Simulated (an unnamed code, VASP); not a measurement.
## Cross-check of ZnSi2S (Si/ZnS(110) superlattice, 5 + 5 layers, a = 5.351 A) between VASP and the unnamed code

Wanted: the spread between two codes on one cell, functional and k mesh. The cell is taken from a series of runs on this material, whose earlier steps may have relaxed, scaled, displaced or heated it; both programs get it as it stands.

Main program and level: unnamed code; plane waves, with VASP 6.6.1 beside it; LDA.

**1. Set-up**

The cell holds 20 atoms: 10 Si, 5 Zn and 5 S. Cell: a = 5.351 Å, b = 3.784 Å, c = 18.919 Å, α = 90.0°, β = 90.0°, γ = 90.0°. The structure's axis is c.

**2. The unnamed code: single point, LDA**

The unnamed code runs on its default PAW (the set named soft_2) files.

With cell and atoms fixed, the geometry can't cause a difference; cores, projectors, grids and the points listed under the comparison can.

Contents of input.yaml:

```yaml
crystal:
  lattice:
    - [5.351, 0.0, 0.0]
    - [0.0, 3.7837283861, 0.0]
    - [0.0, 0.0, 18.9186419306]
  atoms:
    - { symbol: Si, position: [0.0, 0.0, 0.0] }
    - { symbol: Si, position: [0.25, 0.5, 0.0] }
    - { symbol: Si, position: [0.5, 0.5, 0.1] }
    - { symbol: Si, position: [0.75, 0.0, 0.1] }
    - { symbol: Si, position: [0.0, 0.0, 0.2] }
    - { symbol: Si, position: [0.25, 0.5, 0.2] }
    - { symbol: Si, position: [0.5, 0.5, 0.3] }
    - { symbol: Si, position: [0.75, 0.0, 0.3] }
    - { symbol: Si, position: [0.0, 0.0, 0.4] }
    - { symbol: Si, position: [0.25, 0.5, 0.4] }
    - { symbol: Zn, position: [0.5, 0.5, 0.5] }
    - { symbol: S, position: [0.75, 0.0, 0.5] }
    - { symbol: Zn, position: [0.0, 0.0, 0.6] }
    - { symbol: S, position: [0.25, 0.5, 0.6] }
    - { symbol: Zn, position: [0.5, 0.5, 0.7] }
    - { symbol: S, position: [0.75, 0.0, 0.7] }
    - { symbol: Zn, position: [0.0, 0.0, 0.8] }
    - { symbol: S, position: [0.25, 0.5, 0.8] }
    - { symbol: Zn, position: [0.5, 0.5, 0.9] }
    - { symbol: S, position: [0.75, 0.0, 0.9] }
kpoints:
  mp_grid: { grid: [6, 8, 1] }
hamiltonian:
  xc: lda
scf:
  occupations: { method: fermi_dirac, width: 0.02 }
  convergence: { dr2_threshold: 1.0e-08 }
output:
  eigenvalues: true
  write_potential: true
  write_density: true
  volumetric_format: npy
checkpoint:
  write: relax.run
  compress: false
  write_wavefunctions: false
```

Run with:

```bash
dft run input.yaml --threads 4 --pin off --max-ram 8192MiB --backend cpu --events-out ev --progress --plain --runs-dir out
```

Numbers of over 12 decimals in the logs are rounded to 6 here.

The log of the run:

```text
Engine: dft, x86_64-unknown-linux-gnu
Pseudopotentials: kind: paw
Pseudopotential: Si, paw, valence charge 4, recommended cutoff 420 eV (normal), Si.paw
Pseudopotential: Zn, paw, valence charge 12, recommended cutoff 420 eV (normal), Zn.paw
Pseudopotential: S, paw, valence charge 6, recommended cutoff 420 eV (normal), S.paw
Functional definition: SPW92
  exchange = slater_x
  correlation = pw_c
Crystal: 20 atoms, lattice volume = 383.041 Å³
Basis set: ecut = 420 eV, 7471 PW (Γ)
Bands: 85, of which v1, the nominal top of the filled ones, is band 65 counted from 1 (64 counted from 0)
Symmetry: 4 space group operations
Space group: Pmm2 (ITA 25), of the structure as read, at distance tolerance 7.3e-5 Å
k-points: 20 of 48 (time reversal used)
Non-local potential: Si, projectors of the file, l = 0: 2, l = 1: 2, l = 2: 2
Non-local potential: Zn, projectors of the file, l = 0: 2, l = 1: 2, l = 2: 3, l = 3: 1
Non-local potential: S, projectors of the file, l = 0: 2, l = 1: 2, l = 2: 2
PAW form: soft (Blöchl's): semilocal exchange-correlation on the pseudo side does not see the compensation charge
PAW frozen core: Si, regenerated for the run's functional, and the local potential with it (the file was generated under x = pbe(κ = 0.804, μ = 0.219515), c = pbe(β = 0.066725))
PAW frozen core: Zn, regenerated for the run's functional, and the local potential with it (the file was generated under x = pbe(κ = 0.804, μ = 0.219515), c = pbe(β = 0.066725))
PAW frozen core: S, regenerated for the run's functional, and the local potential with it (the file was generated under x = pbe(κ = 0.804, μ = 0.219515), c = pbe(β = 0.066725))
PAW one-centre angular grid: Si, 110 points (default); XC on 64 Gauss nodes
PAW one-centre angular grid: Zn, 590 points (default); XC on 64 Gauss nodes
PAW one-centre angular grid: S, 110 points (default); XC on 64 Gauss nodes
Initial density: superposition of atomic densities (neutral atoms: chi_scale 0, normalization atom), corrected by the library's trained network
Initial wavefunctions: pseudopotential atomic-orbital guess
Functional: x = slater, c = lda
SCF iter   1: F=—  HF=-26672.245152 eV  |F-HF|=—  |Δ(HF+E_count)|=         —  Δρ=5.69e-3  dr2=2.42e-1  ethr=1.77e-3  ⟨swp⟩=7.2  Hψ=7828  notcnv=0  defer=96
preconditioner: auto → Resta (q_TF=auto, 2.279 Å⁻¹)  ε∞=6.1  [insulator: Δε(μ)=0.719 eV  Ē_g=9.613 eV  σ=0.020 eV  W_gap=1.00  n_scr=80 (ndim 8)  ℏωp=21.6 eV  f_vac=0.000  D(μ)=0.00/eV (n_scr^D=0)  ε∞_Penn≈6.1]
SCF iter   2: F=—  HF=-26672.208322 eV  |F-HF|=—  |Δ(HF+E_count)|=   3.68e-2  Δρ=2.67e-3  dr2=3.50e-2  ethr=1.86e-4  ⟨swp⟩=1.9  Hψ=2078  notcnv=0  defer=253
SCF iter   3: F=—  HF=-26672.201620 eV  |F-HF|=—  |Δ(HF+E_count)|=   6.70e-3  Δρ=1.77e-3  dr2=6.60e-3  ethr=2.70e-5  ⟨swp⟩=2.1  Hψ=2645  notcnv=0  defer=277
SCF iter   4: F=—  HF=-26672.198812 eV  |F-HF|=—  |Δ(HF+E_count)|=   2.81e-3  Δρ=4.70e-4  dr2=8.05e-4  ethr=5.08e-6  ⟨swp⟩=2.0  Hψ=2633  notcnv=0  defer=277
SCF iter   5: F=—  HF=-26672.198557 eV  |F-HF|=—  |Δ(HF+E_count)|=   2.56e-4  Δρ=1.33e-4  dr2=6.68e-5  ethr=6.19e-7  ⟨swp⟩=2.0  Hψ=2521  notcnv=0  defer=277
SCF iter   6: F=—  HF=-26672.198567 eV  |F-HF|=—  |Δ(HF+E_count)|=   1.07e-5  Δρ=7.13e-5  dr2=1.40e-5  ethr=5.14e-8  ⟨swp⟩=2.0  Hψ=2528  notcnv=0  defer=277
SCF iter   7: F=—  HF=-26672.198560 eV  |F-HF|=—  |Δ(HF+E_count)|=   7.21e-6  Δρ=2.69e-5  dr2=2.42e-6  ethr=1.08e-8  ⟨swp⟩=2.0  Hψ=2540  notcnv=0  defer=277
SCF iter   8: F=—  HF=-26672.198362 eV  |F-HF|=—  |Δ(HF+E_count)|=   1.98e-4  Δρ=6.33e-6  dr2=1.60e-7  ethr=1.86e-9  ⟨swp⟩=2.1  Hψ=2493  notcnv=0  defer=277
SCF iter   9: F=-26672.198362 eV  HF=-26672.198362 eV  |F-HF|=2.83e-9  |Δ(HF+E_count)|=   2.75e-8  Δρ=1.40e-6  dr2=7.54e-9  ethr=7.69e-12  ⟨swp⟩=10.8  Hψ=8580  notcnv=0
SCF 1 converged in 9 iterations: F = -26672.198362 eV  dr2 = 7.54e-9
  greatest PAW one-centre occupation: 0.983 electrons in one spin orbital (limit 2), on the Zn atom at site 16 (counted from 0), in its partial waves of l = 2
SCF converged after 9 iterations
Free energy (F): -26672.198362 eV
Harris-Foulkes:  -26672.198362 eV  (|F-HF|=2.83e-9)
Internal energy: -26672.198362 eV  (E = F + TS)
E sigma→0 (E₀):  -26672.198362 eV
Fermi energy:    7.147620 eV
--- Per-component energies (eV) ---
  E_band       = 54.899938
  E_kinetic    = 1609.009734
  E_local      = -19622.315070  (includes V_loc(G=0)·N_el)
  E_nonlocal   = 3498.985495
  E_hartree    = 8896.360421
  E_xc         = -1712.703657
  E_vxc        = -1184.830770  (∫ρ·V_xc dr)
  E_paw        = -16482.558173  (= ΣΔE_a)
  E_vpaw       = -2038.669954  (= ΣTr[D̂ρ^β])
  E_aug_tail   = -0.001767  (compensation charges beyond the density's cutoff)
  E_ewald      = -2868.370347
  E_core_change = 9.395002  (= ΣΔE_core)
  E_smearing   = -0.000000  (= −TS)
  E_closure    = 0.000000  (closes the sum)
  Σ components = -26672.198362   (vs F -26672.198362, Δ=0.00e0)
--- Band table (eV; the first three rows and the last of 20) ---
  k-point 0: bands = [... 61 lower, 6.4282, 6.6643, 6.7345, 6.7683, 7.5542, 7.7692, 8.1268, 8.3641, ... 16 higher]
  k-point 1: bands = [... 61 lower, 5.6445, 5.7597, 6.3561, 6.7253, 7.8571, 8.6201, 8.7806, 9.0299, ... 16 higher]
  k-point 2: bands = [... 61 lower, 4.9196, 4.9835, 5.6763, 6.5183, 7.9468, 8.2037, 8.4692, 8.9480, ... 16 higher]
  k-point 19: bands = [... 61 lower, 4.9163, 5.2228, 5.7047, 6.1513, 7.8564, 8.8818, 8.9688, 9.6033, ... 16 higher]
```

The job ended after 17 s (4 threads of Intel Xeon Platinum 8223CL at 3.00GHz (Skylake/Cascade Lake), shared host; peak memory 1.2 GiB).

**3. VASP: single point, LDA**

The same cell, functional (in two slightly different forms), mesh and smearing now go to VASP, with its own data sets.

Lines of VASP's logs that name or quote its potential files are left out.

Contents of INCAR:

```
SYSTEM = ZnSi2S
PREC = Accurate
ENCUT = 400
EDIFF = 1E-06
NELM = 120
ISMEAR = -1
SIGMA = 0.02
LREAL = .FALSE.
ALGO = Normal
GGA = PW92
NBANDS = 85
LORBIT = 11
LWAVE = .FALSE.
LCHARG = .FALSE.
ISIF = 2
LASPH = .TRUE.
GGA_COMPAT = .FALSE.
EFERMI = MIDGAP
KPAR = 4
```

Contents of POSCAR:

```
ZnSi2S
1.0
    5.3510000000      0.0000000000      0.0000000000
    0.0000000000      3.7837283861      0.0000000000
    0.0000000000      0.0000000000     18.9186419306
Si Zn S
10 5 5
Direct
    0.0000000000      0.0000000000      1.0000000000
    0.2500000000      0.5000000000      1.0000000000
    0.5000000000      0.5000000000      0.1000000000
    0.7500000000      0.0000000000      0.1000000000
    0.0000000000      0.0000000000      0.2000000000
    0.2500000000      0.5000000000      0.2000000000
    0.5000000000      0.5000000000      0.3000000000
    0.7500000000      0.0000000000      0.3000000000
    0.0000000000      0.0000000000      0.4000000000
    0.2500000000      0.5000000000      0.4000000000
    0.5000000000      0.5000000000      0.5000000000
    0.0000000000      0.0000000000      0.6000000000
    0.5000000000      0.5000000000      0.7000000000
    0.0000000000      0.0000000000      0.8000000000
    0.5000000000      0.5000000000      0.9000000000
    0.7500000000      0.0000000000      0.5000000000
    0.2500000000      0.5000000000      0.6000000000
    0.7500000000      0.0000000000      0.7000000000
    0.2500000000      0.5000000000      0.8000000000
    0.7500000000      0.0000000000      0.9000000000
```

Contents of KPOINTS:

```
Automatic mesh
0
Gamma
6 8 1
0 0 0
```

The projector-augmented-wave data sets are Si, Zn and S (LDA family, release 64).

Run with:

```bash
mpirun -np 4 vasp_std
```

The log of the run:

```text
[banner, memory and clock lines left out]
running    4 mpi-ranks, on    1 nodes
 distrk:  each k-point on    1 cores,    4 groups
 distr:  one band on    1 cores,    1 groups

 POSCAR found type information on POSCAR SiZnS
 POSCAR found :  3 types and      20 ions
|                                                                             |
|               ----> ADVICE to this user running VASP <----                  |
|                                                                             |
|     You have a (more or less) 'large supercell' and for larger cells it     |
|     might be more efficient to use real-space projection operators.         |
|     Therefore, try LREAL= Auto in the INCAR file.                           |
|     Mind: For very accurate calculation, you might also keep the            |
|     reciprocal projection scheme (i.e. LREAL=.FALSE.).                      |
|                                                                             |

|                                                                             |
|               ----> ADVICE to this user running VASP <----                  |
|                                                                             |
|     You enforced a specific xc type in the INCAR file but a different       |
|     [... a line on the potential file left out ...]
|     I HOPE YOU KNOW WHAT YOU ARE DOING!                                     |
|                                                                             |

 LDA part: xc-table for (Slater(with rela. corr.)+PW92), standard interpolation
 POSCAR, INCAR and KPOINTS ok, starting setup
 FFT: planning ... GRIDC
 FFT: planning ... GRID_SOFT
 FFT: planning ... GRID
 WAVECAR not read
 entering main loop
       N       E                     dE             d eps       ncg     rms          rms(c)
DAV:   1     0.816290906751E+03    0.81629E+03   -0.46023E+04  3400   0.129E+03
DAV:   2     0.218191867863E+02   -0.79447E+03   -0.74809E+03  3496   0.319E+02
DAV:   3    -0.964563409580E+02   -0.11828E+03   -0.11284E+03  3854   0.125E+02
DAV:   4    -0.103123239311E+03   -0.66669E+01   -0.65943E+01  4080   0.296E+01
DAV:   5    -0.103300070600E+03   -0.17683E+00   -0.17638E+00  4104   0.499E+00    0.203E+01
DAV:   6    -0.995640293001E+02    0.37360E+01   -0.61111E+00  5096   0.484E+01    0.141E+01
DAV:   7    -0.991941952304E+02    0.36983E+00   -0.96013E+00  4144   0.119E+01    0.472E+00
DAV:   8    -0.991553491950E+02    0.38846E-01   -0.14181E+00  4467   0.958E+00    0.212E+00
DAV:   9    -0.991219296823E+02    0.33420E-01   -0.23677E-01  4520   0.716E+00    0.809E-01
DAV:  10    -0.991150097643E+02    0.69199E-02   -0.64767E-02  4512   0.277E+00    0.342E-01
DAV:  11    -0.991133150226E+02    0.16947E-02   -0.13990E-02  4936   0.109E+00    0.171E-01
DAV:  12    -0.991137456454E+02   -0.43062E-03   -0.49362E-03  3947   0.366E-01    0.998E-02
DAV:  13    -0.991137536421E+02   -0.79967E-05   -0.27854E-04  4440   0.197E-01    0.490E-02
DAV:  14    -0.991137494366E+02    0.42055E-05   -0.78202E-05  4888   0.875E-02    0.241E-02
DAV:  15    -0.991137495638E+02   -0.12717E-06   -0.41298E-05  4704   0.713E-02    0.183E-02
DAV:  16    -0.991137500744E+02   -0.51061E-06   -0.76248E-06  3824   0.193E-02
   1 F= -.99113750E+02 E0= -.99113750E+02  d E =-.290906E-09
```

(Continued in part 2 of 2.)

[Lines on the potential files, build, host, timing and source positions are cut from VASP's logs without a mark.]

[Logs are printed without paths, hosts, clocks, repeated set-up lines and the standing remarks that a program may print on its own settings, such as how far it seeks lower states.]

[Hosts, paths, dates, database ids (printed as entryN), source tags and the programs' standing remarks are cut or masked in the printed files.]

[VASP runs that did not converge can be left out without a line of their own.]
